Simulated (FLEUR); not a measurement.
# How the functional moves the magnetism of Ni2H

Two starts of Ni2H are run at each set of the functional. What moves?

Method: several functionals; all-electron FLAPW, Dirac cores, scalar-relativistic bands, in FLEUR MaX-R8.1.

## 1. Starting point

Symmetry: P3m1, No. 156, trigonal system. Conventional cell: a = 2.660 Å, b = 2.660 Å, c = 4.330 Å, α = 90.00°, β = 90.00°, γ = 120.00°. Nearest to Ni lie 3 H at 1.82 Å. H has 6 Ni at 1.82 Å nearest. Farther neighbours are not listed.

Coordinates:

```
Ni H
1.0
     2.66000    0.00000    0.00000
    -1.33000    2.30363    0.00000
     0.00000    0.00000    4.33000
Ni H
2 1
Cartesian
  1.3300 0.7679 3.4770
  0.0000 1.5358 1.0998
  0.0000 0.0000 0.1169
```

## 2. Set 1 (LDA (VWN)), start ferro ++

Each set takes another functional on the same cell and mesh.

inpgen writes inp.xml from crystal.txt; cutoffs, mixing, functional, smearing and local orbitals are then set in the file. The k list default-1 (kpts.xml, not shown) is a Γ-centred 12×12×6 mesh; where the ranks do not divide the number of points, some are split in two of half the weight.

Contents of inp.xml:

```
<?xml version="1.0" encoding="UTF-8" standalone="no"?>
<fleurInput fleurInputVersion="0.39">
   <comment>
      Ni2H
   </comment>
   <calculationSetup>
      <cutoffs Kmax="4.4" Gmax="13.2" GmaxXC="13.2" numbands="0"/>
      <scfLoop itmax="90" minDistance="0.00002" maxIterBroyd="15" imix="Anderson" alpha="0.05" precondParam="0.0" spinf="2.0" sdNocoIR="T"/>
      <coreElectrons ctail="T" frcor="F" kcrel="0" coretail_lmax="0"/>
      <xcFunctional name="vwn" relativisticCorrections="F"/>
      <magnetism jspins="2"/>
      <soc l_soc="F" theta="0.0" phi="0.0" spav="F"/>
      <expertModes spex="0" secvar="F"/>
      <geometryOptimization l_f="F" forcealpha="1.0" forcemix="BFGS" epsdisp="0.00001" epsforce="0.00001"/>
      <ldaU l_linMix="F" mixParam="0.05" spinf="1.0"/>
   </calculationSetup>
   <cell>
      <bzIntegration valenceElectrons="37.0" mode="hist" fermiSmearingEnergy="0.00110248">
         <kPointListSelection listName="default-1"/>
         <xi:include xmlns:xi="http://www.w3.org/2001/XInclude" href="kpts.xml"> </xi:include>
      </bzIntegration>
      <xi:include xmlns:xi="http://www.w3.org/2001/XInclude" href="sym.xml"> </xi:include>
      <bulkLattice scale="1.0">
         <bravaisMatrix>
            <row-1>    5.0266734765554988    -0.0000000000377945     0.0000000000000000</row-1>
            <row-2>   -2.5133367382399552     4.3532269272473423     0.0000000000000000</row-2>
            <row-3>    0.0000000000000000     0.0000000000000000     8.1825141195180002</row-3>
         </bravaisMatrix>
      </bulkLattice>
   </cell>
   <atomSpecies>
      <species name="Nickel (Ni1.001" element="Ni" atomicNumber="28">
         <mtSphere radius="2.33" gridPoints="771" logIncrement="0.016"/>
         <atomicCutoffs lmax="8" lnonsphr="6"/>
         <electronConfig flipSpins="F">
            <coreConfig>(1s1/2) (2s1/2) (2p1/2) (2p3/2)</coreConfig>
            <valenceConfig>(3s1/2) (3p1/2) (3p3/2) (4s1/2) (3d3/2) (3d5/2)</valenceConfig>
            <stateOccupation state="(3d3/2)" spinUp="1.6" spinDown="1.6"/>
            <stateOccupation state="(3d5/2)" spinUp="2.9005" spinDown="1.8995"/>
         </electronConfig>
         <energyParameters s="4" p="4" d="3" f="4"/>
         <lo type="SCLO" l="0" n="3" eDeriv="0"/>
         <lo type="SCLO" l="1" n="3" eDeriv="0"/>
      </species>
      <species name="Hydrogen (H)" element="H" atomicNumber="1">
         <mtSphere radius="1.01" gridPoints="335" logIncrement="0.024"/>
         <atomicCutoffs lmax="6" lnonsphr="4"/>
         <electronConfig flipSpins="F">
            <coreConfig></coreConfig>
            <valenceConfig>(1s1/2)</valenceConfig>
            <stateOccupation state="(1s1/2)" spinUp="0.500000" spinDown="0.500000"/>
         </electronConfig>
         <energyParameters s="1" p="2" d="3" f="4"/>
      </species>
   </atomSpecies>
   <atomGroups>
      <atomGroup species="Nickel (Ni1.001">
         <relPos label="                   1">-1.000/3.000 1.000/3.000 -.1970000000</relPos>
         <force calculate="T" relaxXYZ="TTT"/>
      </atomGroup>
      <atomGroup species="Nickel (Ni1.001">
         <relPos label="                   2">1.000/3.000 -1.000/3.000 .2540000000</relPos>
         <force calculate="T" relaxXYZ="TTT"/>
      </atomGroup>
      <atomGroup species="Hydrogen (H)">
         <relPos label="                   3">.0000000000 .0000000000 .0270000000</relPos>
         <force calculate="T" relaxXYZ="TTT"/>
      </atomGroup>
   </atomGroups>
   <output dos="F" band="F" slice="F">
      <bandDOS minEnergy="-.5*Htr" maxEnergy="0.5*Htr" sigma="0.015" storeEVData="T"/>
      <plotting iplot="0" polar="F">
         <plot TwoD="T" vec1="  1.0  0.0  0.0" vec2="  0.0  1.0  0.0" vec3="  0.0  0.0  1.0" zero="  0.0  0.0  0.0" file="plot"/>
      </plotting>
      <moessbauerParams electricFieldGradient="F" isomerShift="F" coreHyperfine="F" valenceHyperfine="F"/>
   </output>
</fleurInput>
```

Contents of crystal.txt:

```
Ni2H
&input film=F cartesian=F /
2.66000105048  -0.00000000002  0.00000000000
-1.33000052522  2.30362848382  0.00000000000
0.00000000000  0.00000000000  4.33000000000
1.8897261246
1.0 1.0 1.0

3
28 0.66666666667  0.33333333333  0.80300000000 : 1.001
28 0.33333333333  0.66666666667  0.25400000000 : 1.001
1 0.00000000000  0.00000000000  0.02700000000

&kpt div1=12 div2=12 div3=6 gamma=T /
```

Launch:

```bash
$ OMP_NUM_THREADS=1 inpgen -f crystal.txt > inpgen.log  # inp.xml is then edited as shown
$ OMP_NUM_THREADS=1 mpirun -n 4 fleur_MPI > fleur.log
```

Log:

```text
Welcome to FLEUR        (www.flapw.de)
      MaX-Release 8.1          (www.max-centre.eu)

 ========== k-point set info ==========
 Selected k-point list: default-1
 k-point list type: mesh
 12 x 12 x 6
 Number of k points: 100

 ------------Calculation Setup---------------------------
 Number of MPI-tasks      :            4
 Number of PE/node        :            4
 Number of OMP-threads    :            1
 k-points in parallel     :            4
 pe's per k-point         :            1
 No of k-point loops      :           25
 Eigenvalue solver        :       lapack
 Number of basis functions:          288
 Approximate size of matrices (H+S) per k-point:         0.002 GB
 --------------------------------------------------------
Nuclear radius smaller than smallest radial mesh point for atom type 3 -- skipping its core isomer shift
 Iteration:     1   Distance:      17.74137134 me/bohr^3
Nuclear radius smaller than smallest radial mesh point for atom type 3 -- skipping its core isomer shift
 Iteration:     2   Distance:      15.94644895 me/bohr^3
Nuclear radius smaller than smallest radial mesh point for atom type 3 -- skipping its core isomer shift
 Iteration:     3   Distance:      11.23946170 me/bohr^3
Nuclear radius smaller than smallest radial mesh point for atom type 3 -- skipping its core isomer shift
 Iteration:     4   Distance:      11.18275489 me/bohr^3
Nuclear radius smaller than smallest radial mesh point for atom type 3 -- skipping its core isomer shift
 Iteration:     5   Distance:       9.02450294 me/bohr^3
Nuclear radius smaller than smallest radial mesh point for atom type 3 -- skipping its core isomer shift
 Iteration:     6   Distance:       8.29898564 me/bohr^3
Nuclear radius smaller than smallest radial mesh point for atom type 3 -- skipping its core isomer shift
 Iteration:     7   Distance:       6.21754919 me/bohr^3
Nuclear radius smaller than smallest radial mesh point for atom type 3 -- skipping its core isomer shift
 Iteration:     8   Distance:       5.24503618 me/bohr^3
Nuclear radius smaller than smallest radial mesh point for atom type 3 -- skipping its core isomer shift
 Iteration:     9   Distance:       2.81439205 me/bohr^3
Nuclear radius smaller than smallest radial mesh point for atom type 3 -- skipping its core isomer shift
 Iteration:    10   Distance:       0.90730354 me/bohr^3
Nuclear radius smaller than smallest radial mesh point for atom type 3 -- skipping its core isomer shift
[... 12 iterations left out ...]
 Iteration:    23   Distance:       0.00113811 me/bohr^3
Nuclear radius smaller than smallest radial mesh point for atom type 3 -- skipping its core isomer shift
 Iteration:    24   Distance:       0.00146448 me/bohr^3
Nuclear radius smaller than smallest radial mesh point for atom type 3 -- skipping its core isomer shift
 Iteration:    25   Distance:       0.00063499 me/bohr^3
Nuclear radius smaller than smallest radial mesh point for atom type 3 -- skipping its core isomer shift
 Iteration:    26   Distance:       0.00081060 me/bohr^3
Nuclear radius smaller than smallest radial mesh point for atom type 3 -- skipping its core isomer shift
 Iteration:    27   Distance:       0.00051375 me/bohr^3
Nuclear radius smaller than smallest radial mesh point for atom type 3 -- skipping its core isomer shift
 Iteration:    28   Distance:       0.00006708 me/bohr^3
Nuclear radius smaller than smallest radial mesh point for atom type 3 -- skipping its core isomer shift
 Iteration:    29   Distance:       0.00003179 me/bohr^3
Nuclear radius smaller than smallest radial mesh point for atom type 3 -- skipping its core isomer shift
 Iteration:    30   Distance:       0.00003099 me/bohr^3
Nuclear radius smaller than smallest radial mesh point for atom type 3 -- skipping its core isomer shift
 Iteration:    31   Distance:       0.00002967 me/bohr^3
Nuclear radius smaller than smallest radial mesh point for atom type 3 -- skipping its core isomer shift
 Iteration:    32   Distance:       0.00000872 me/bohr^3

 ********************************************************************
 Run finished successfully
 Stop message:
   all done
 ********************************************************************

--- out.xml (last complete iteration) ---
<iteration numberForCurrentRun="   32" overallNumber="   32">
         [... left out ...]
         <bandgap value="0.0015134908" units="eV"/>
         <sumValenceSingleParticleEnergies value="-34.5733354560" units="Htr"/>
         <FermiEnergy value="0.2659046278" units="Htr"/>
         <valenceDensity>
            <mtCharges spin="1">
               <mtCharge atomType="1" total="8.7163429" s="1.1953561" p="3.1959346" d="4.3068075" f="0.0141613"/>
               <mtCharge atomType="2" total="8.7188299" s="1.1951301" p="3.1948501" d="4.3107320" f="0.0140657"/>
               <mtCharge atomType="3" total="0.2186544" s="0.2035709" p="0.0138503" d="0.0011159" f="0.0001049"/>
            </mtCharges>
            <mtCharges spin="2">
               <mtCharge atomType="1" total="8.4662392" s="1.1959423" p="3.1998573" d="4.0519429" f="0.0144274"/>
               <mtCharge atomType="2" total="8.4591895" s="1.1957308" p="3.1988048" d="4.0462859" f="0.0143298"/>
               <mtCharge atomType="3" total="0.2204281" s="0.2049451" p="0.0142470" d="0.0011232" f="0.0001013"/>
            </mtCharges>
            <spinDependentCharge spin="1" total="18.7443868" interstitial="1.0905597" mtSpheres="17.6538271"/>
            <spinDependentCharge spin="2" total="18.2556132" interstitial="1.1097563" mtSpheres="17.1458568"/>
            <totalCharge value="37.0000000000"/>
         </valenceDensity>
         [... left out ...]
         <magneticMomentsInMTSpheres units="muBohr">
            <globalMagMoment atomType="1" vec="0.00000   0.00000   0.25010"/>
            <localMagMoment atomType="1" vec="0.00000   0.00000   0.25010"/>
            <globalMagMoment atomType="2" vec="0.00000   0.00000   0.25964"/>
            <localMagMoment atomType="2" vec="0.00000   0.00000   0.25964"/>
            <globalMagMoment atomType="3" vec="0.00000   0.00000  -0.00177"/>
            <localMagMoment atomType="3" vec="0.00000   0.00000  -0.00177"/>
         </magneticMomentsInMTSpheres>
         [... left out ...]
         <totalEnergy value="    -3037.3810842068" units="Htr">
            <sumOfEigenvalues value="    -1743.5439405219">
               <coreElectrons value="-1708.9706050659"/>
               <valenceElectrons value="-34.5733354560"/>
            </sumOfEigenvalues>
            <densityCoulombPotentialIntegral value="-4665.3153948066"/>
            <densityEffectivePotentialIntegral value="-4827.6043371374"/>
            <chargeDenXCDenIntegral value="-122.5898115452"/>
            <FockExchangeEnergyValence value="0.0000000000"/>
            <FockExchangeEnergyCore value="0.0000000000"/>
         [... left out ...]
            <tkbTimesEntropy value="0.0005751145"/>
            <freeEnergy value="-3037.3816593214"/>
            <extrapolationTo0K value="-3037.3813717641"/>
         </totalEnergy>
         <densityConvergence units="me/bohr^3">
            <chargeDensity spin="1" distance="0.0000054007"/>
            <chargeDensity spin="2" distance="0.0000055807"/>
            <overallChargeDensity distance="0.0000087218"/>
            <spinDensity distance="0.0000066749"/>
         </densityConvergence>
      </iteration>
```

It took 44 s on 4 MPI ranks of Intel Xeon 6975P-C (Granite Rapids), shared host; peak memory 0.3 GiB.

Spin moment in the muffin-tin sphere by atom:

| atom | spin moment in the muffin-tin sphere (μB) |
| --- | --- |
| Ni1 | 0.250 |
| Ni2 | 0.260 |
| H3 | -0.002 |

Numbers from this step:

| Quantity | Value |
| --- | --- |
| free energy | -82651.3655 eV |
| program's band gap on this mesh (in a metal only a level spacing) | 0.001513 eV |
| magnetization | 0.4888 μB |
| final state | ferromagnetic |

After 32 cycles the largest moment stands at 0.260 μB.

## 3. Set 1 (LDA (VWN)), start antiferro +-

The second start gives the energy difference between the two end states, the quantity that is followed from set to set.

Edit inp.xml of step 2 so:

```diff
@@ -44,2 +44,15 @@
       </species>
+      <species name="Nickel (Ni-1.001" element="Ni" atomicNumber="28">
+         <mtSphere radius="2.33" gridPoints="771" logIncrement="0.016"/>
+         <atomicCutoffs lmax="8" lnonsphr="6"/>
+         <electronConfig flipSpins="F">
+            <coreConfig>(1s1/2) (2s1/2) (2p1/2) (2p3/2)</coreConfig>
+            <valenceConfig>(3s1/2) (3p1/2) (3p3/2) (4s1/2) (3d3/2) (3d5/2)</valenceConfig>
+            <stateOccupation state="(3d3/2)" spinUp="1.6" spinDown="1.6"/>
+            <stateOccupation state="(3d5/2)" spinUp="1.8995" spinDown="2.9005"/>
+         </electronConfig>
+         <energyParameters s="4" p="4" d="3" f="4"/>
+         <lo type="SCLO" l="0" n="3" eDeriv="0"/>
+         <lo type="SCLO" l="1" n="3" eDeriv="0"/>
+      </species>
       <species name="Hydrogen (H)" element="H" atomicNumber="1">
@@ -60,3 +73,3 @@
       </atomGroup>
-      <atomGroup species="Nickel (Ni1.001">
+      <atomGroup species="Nickel (Ni-1.001">
          <relPos label="                   2">1.000/3.000 -1.000/3.000 .2540000000</relPos>
```

Edit crystal.txt of step 2 so:

```diff
@@ -10,3 +10,3 @@
 28 0.66666666667  0.33333333333  0.80300000000 : 1.001
-28 0.33333333333  0.66666666667  0.25400000000 : 1.001
+28 0.33333333333  0.66666666667  0.25400000000 : -1.001
 1 0.00000000000  0.00000000000  0.02700000000
```

Log:

```text
[banner, memory and clock lines left out]
Welcome to FLEUR        (www.flapw.de)
      MaX-Release 8.1          (www.max-centre.eu)

 ========== k-point set info ==========
 Selected k-point list: default-1
 k-point list type: mesh
 12 x 12 x 6
 Number of k points: 100

 [... set-up left out ...]
 Iteration:     1   Distance:      17.79844981 me/bohr^3
Nuclear radius smaller than smallest radial mesh point for atom type 3 -- skipping its core isomer shift
 Iteration:     2   Distance:      16.60976554 me/bohr^3
Nuclear radius smaller than smallest radial mesh point for atom type 3 -- skipping its core isomer shift
 Iteration:     3   Distance:      12.68763956 me/bohr^3
Nuclear radius smaller than smallest radial mesh point for atom type 3 -- skipping its core isomer shift
 Iteration:     4   Distance:      11.59795741 me/bohr^3
Nuclear radius smaller than smallest radial mesh point for atom type 3 -- skipping its core isomer shift
 Iteration:     5   Distance:       9.08175528 me/bohr^3
Nuclear radius smaller than smallest radial mesh point for atom type 3 -- skipping its core isomer shift
 Iteration:     6   Distance:       7.64743605 me/bohr^3
Nuclear radius smaller than smallest radial mesh point for atom type 3 -- skipping its core isomer shift
 Iteration:     7   Distance:       5.19045695 me/bohr^3
Nuclear radius smaller than smallest radial mesh point for atom type 3 -- skipping its core isomer shift
 Iteration:     8   Distance:       4.81930101 me/bohr^3
Nuclear radius smaller than smallest radial mesh point for atom type 3 -- skipping its core isomer shift
[... lines left out ...]
[... 35 iterations left out ...]
[... lines left out ...]
Nuclear radius smaller than smallest radial mesh point for atom type 3 -- skipping its core isomer shift
[...]
Nuclear radius smaller than smallest radial mesh point for atom type 3 -- skipping its core isomer shift
 Iteration:    53   Distance:       0.00002902 me/bohr^3
Nuclear radius smaller than smallest radial mesh point for atom type 3 -- skipping its core isomer shift
 Iteration:    54   Distance:       0.00002634 me/bohr^3
Nuclear radius smaller than smallest radial mesh point for atom type 3 -- skipping its core isomer shift
 Iteration:    55   Distance:       0.00000624 me/bohr^3

 ********************************************************************
 Run finished successfully
 Stop message:
   all done
 ********************************************************************

--- out.xml (last complete iteration) ---
<iteration numberForCurrentRun="   55" overallNumber="   55">
         [... left out ...]
         <bandgap value="0.0000001533" units="eV"/>
         <sumValenceSingleParticleEnergies value="-34.5583245382" units="Htr"/>
         <FermiEnergy value="0.2637508775" units="Htr"/>
         [... left out ...]
         <magneticMomentsInMTSpheres units="muBohr">
            <globalMagMoment atomType="1" vec="0.00000   0.00000   0.00000"/>
            <globalMagMoment atomType="2" vec="0.00000   0.00000   0.00000"/>
            <globalMagMoment atomType="3" vec="0.00000   0.00000   0.00000"/>
         </magneticMomentsInMTSpheres>
         [... left out ...]
         <totalEnergy value="    -3037.3808466649" units="Htr">
            <sumOfEigenvalues value="    -1743.5191671051">
               <coreElectrons value="-1708.9608425669"/>
               <valenceElectrons value="-34.5583245382"/>
            </sumOfEigenvalues>
         [... left out ...]
            <freeEnergy value="-3037.3814332743"/>
            <extrapolationTo0K value="-3037.3811399696"/>
         </totalEnergy>
         <densityConvergence units="me/bohr^3">
            <chargeDensity spin="1" distance="0.0000035305"/>
            <chargeDensity spin="2" distance="0.0000039632"/>
            <overallChargeDensity distance="0.0000062375"/>
            <spinDensity distance="0.0000041757"/>
         </densityConvergence>
      </iteration>
```

It took 74 s on 4 MPI ranks; peak memory 0.3 GiB.

The spin moment in the muffin-tin sphere vanishes on all atoms.

Read from the output:

```yaml
free_energy: -82651.3594 eV
program_s_band_gap_on_this_mesh_in_a_metal_only_a_level_spacing: 1.53e-7 eV
final_state: non-magnetic
```

This start lies +3.1 meV a seeded atom from the first; its moments have collapsed.

(Part 1 of 4 ends here.)

[Logs and program files are shortened in this print: banners, set-up blocks, solver, clock and traceback lines can be left out without a mark of their own.]

[Logs are printed without paths, hosts, clocks, repeated set-up lines and the standing remarks that a program may print on its own settings, such as how far it seeks lower states.]

[Hosts, paths, dates, database ids (printed as entryN), source tags and the programs' standing remarks are cut or masked in the printed files.]

[Where a cell is said to come from a database of computed structures, the database is the Materials Project.]
